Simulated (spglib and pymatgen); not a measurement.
```cif
data_Co4Cs2S4
_chemical_formula_sum 'Cs2 Co4 S4'
_space_group_name_H-M_alt 'I4/mmm'
_space_group_IT_number 139
_space_group_name_Hall '-I 4 2'
_cell_length_a 3.76575
_cell_length_b 3.76575
_cell_length_c 14.73596
_cell_angle_alpha 90.000
_cell_angle_beta 90.000
_cell_angle_gamma 90.000
loop_
_atom_site_label
_atom_site_type_symbol
_atom_site_symmetry_multiplicity
_atom_site_Wyckoff_symbol
_atom_site_fract_x
_atom_site_fract_y
_atom_site_fract_z
_atom_site_occupancy
Cs1 Cs 2 a 0.00000 0.00000 0.00000 1
Co1 Co 4 d 0.00000 0.50000 0.25000 1
S1 S 4 e 0.00000 0.00000 0.34346 1
```

Task: Compute the powder pattern for Cu Kα radiation (λ = 1.54184 Å).

Result: Simulated powder pattern, Cu Kα, λ = 1.54184 Å (kinematic, ideal powder, no thermal factors, no anomalous dispersion; the 30 strongest lines at most, above 1 %, up to 2θ = 90°):

| 2θ (°) | d (Å) | I/Imax (%) | hkl |
|---|---|---|---|
| 12.01 | 7.368 | 3.9 | (002) |
| 24.16 | 3.684 | 48 | (004) |
| 24.40 | 3.649 | 36 | (101) |
| 29.90 | 2.989 | 100 | (103) |
| 33.66 | 2.663 | 4.8 | (110) |
| 35.86 | 2.504 | 83 | (112) |
| 36.59 | 2.456 | 1.6 | (006) |
| 38.80 | 2.321 | 17 | (105) |
| 41.86 | 2.158 | 1.6 | (114) |
| 48.34 | 1.883 | 33 | (200) |
| 49.48 | 1.842 | 9.9 | (008) |
| 49.61 | 1.838 | 3.8 | (107) |
| 50.56 | 1.805 | 56 | (116) |
| 54.75 | 1.677 | 20 | (204) |
| 54.87 | 1.673 | 8.3 | (211) |
| 57.88 | 1.593 | 28 | (213) |
| 61.78 | 1.502 | 10 | (109) |
| 63.64 | 1.462 | 8.0 | (215) |
| 70.77 | 1.331 | 10 | (220) |
| 71.68 | 1.317 | 12 | (208) |
| 71.78 | 1.315 | 2.6 | (217) |
| 73.44 | 1.289 | 6.9 | (1 1 10) |
| 75.29 | 1.262 | 3.6 | (1 0 11) |
| 76.00 | 1.252 | 7.1 | (224) |
| 76.10 | 1.251 | 1.6 | (301) |
| 77.77 | 1.228 | 3.4 | (0 0 12) |
| 78.68 | 1.216 | 5.8 | (303) |
| 81.96 | 1.176 | 14 | (312) |
| 82.10 | 1.174 | 9.6 | (219) |
| 83.76 | 1.155 | 1.9 | (305) |

Structure: Materials Project mp-557018, relaxed with DFT. Worked out with spglib and pymatgen to 0.01 Å.
